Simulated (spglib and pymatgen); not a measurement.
**NaB$_{15}$: one structure**

An unreduced description of a crystal follows.

```
CELL_PARAMETERS angstrom
      0.00000    10.26257     0.00000
     -2.91854    -5.13128    12.64083
      0.00000     0.00000     8.42722
ATOMIC_POSITIONS crystal
  B  0.65201 0.24452 0.97372
  B  0.59957 0.07082 0.03290
  B  0.77859 0.42886 0.32714
  B  0.09957 0.07082 0.36420
  B  0.32137 0.74984 0.63222
  B  0.15733 0.25516 0.45776
  B  0.63133 0.74984 0.28354
  B  0.65733 0.25516 0.38632
  B  0.31499 0.24452 0.97372
  B  0.08879 0.74984 0.83138
  B  0.81499 0.24452 0.90228
  B  0.87275 0.42886 0.99584
  B  0.82031 0.25516 0.45776
  B  0.38353 0.74984 0.83138
  B  0.23616 0.74984 0.93576
  B  0.73616 0.74984 0.42428
  B  0.34099 0.74984 0.07650
  B  0.27859 0.42886 0.99584
  B  0.19373 0.07082 0.03290
  B  0.65095 0.74984 0.72782
  B  0.82137 0.74984 0.72782
  B  0.84099 0.74984 0.28354
  B  0.15095 0.74984 0.63222
  B  0.13133 0.74984 0.07650
  B  0.58879 0.74984 0.52866
  B  0.37275 0.42886 0.32714
  B  0.32031 0.25516 0.38632
  B  0.69373 0.07082 0.36420
  B  0.88353 0.74984 0.52866
  B  0.15201 0.24452 0.90228
  Na 0.73616 0.74984 0.01828
  Na 0.23616 0.74984 0.34176
```

Task: What is the symmetry of this crystal? Give space group, standard cell and sites.

Result: Orthorhombic, point group mmm, Pearson symbol oI64; the primitive cell holds 32 atoms. Sites, in one of the equivalent choices of origin:

Space group Imma (No. 74); a = 5.837 Å, b = 10.263 Å, c = 8.427 Å, α = 90.00°, β = 90.00°, γ = 90.00°

```json
[
 {"atom": "Na", "site": "4e", "symmetry": "mm2", "x": "0.0000", "y": "0.2500", "z": "0.6617"},
 {"atom": "B", "site": "4e", "symmetry": "mm2", "x": "0.0000", "y": "0.2500", "z": "0.2557"},
 {"atom": "B", "site": "8h", "symmetry": "m..", "x": "0.0000", "y": "0.1026", "z": "0.1514"},
 {"atom": "B", "site": "8h", "symmetry": "m..", "x": "0.0000", "y": "0.6648", "z": "0.0478"},
 {"atom": "B", "site": "8h", "symmetry": "m..", "x": "0.0000", "y": "0.1452", "z": "0.3965"},
 {"atom": "B", "site": "16j", "symmetry": "1", "x": "0.1605", "y": "0.5471", "z": "0.1656"},
 {"atom": "B", "site": "16j", "symmetry": "1", "x": "0.2473", "y": "0.0815", "z": "0.0357"}
]
```

Coordinates from mp-2315 of the Materials Project (computed, not measured). Worked out with spglib and pymatgen to 0.01 Å.
